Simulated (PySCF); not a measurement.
GeH₆MgOSi, SMILES [SiH3][O][Mg][GeH3]. Heavy atoms are numbered as in [Mg:1]([GeH3:2])[O:6][SiH3:7]. Hydrogens are named by the atom that carries them.

The structure is a stationary point at B3LYP-D3(BJ)/def2-SVP. The structure was generated by enumeration; whether it is a known compound was not checked. Other conformers were not sampled.

Method: CAM-B3LYP/def2-TZVP run with PySCF.

Atomic charges (e), one atom of each kind:

| atom | Mulliken | IAO |
|---|---|---|
| Mg1 | 0.76 | 1.43 |
| Ge2 (GeH3) | -0.20 | -0.33 |
| H on Ge2 | -0.01 | -0.08 |
| O6 | -0.62 | -1.23 |
| Si7 (SiH3) | 0.32 | 0.91 |
| H on Si7 | -0.08 | -0.18 |
